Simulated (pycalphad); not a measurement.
CALPHAD calculation (pycalphad, COST 507 light-alloy database (1999)), 1 atm. The database dates from 1999; later assessments differ in places, in temperatures and in the compounds included. The system is extrapolated from its subsystems; higher-order compounds may be missing. Diffusion is slow at the low end, where real alloys seldom reach equilibrium.

Al-2.92Cu-2.3Zn (at.%): equilibrium cooling sequence

```json
[
 {"T (K)": "906.8", "phases above": "LIQUID", "phases below": "FCC_A1 + LIQUID"},
 {"T (K)": "800.3", "phases above": "FCC_A1 + LIQUID", "phases below": "ALCU_THETA + FCC_A1 + LIQUID"},
 {"T (K)": "798.4", "phases above": "ALCU_THETA + FCC_A1 + LIQUID", "phases below": "ALCU_THETA + FCC_A1"},
 {"T (K)": "398.3", "phases above": "ALCU_THETA + FCC_A1", "phases below": "ALCU_THETA + FCC_A1 + HCP_ZN"}
]
```

Changes were sought between steps of 40 K, so a narrower field can be missed.

Database names, with the compositions (at.%) that they take in these runs: ALCU_THETA: Al 67 Cu 32. FCC_A1 is fcc; HCP_ZN is hcp (Zn).
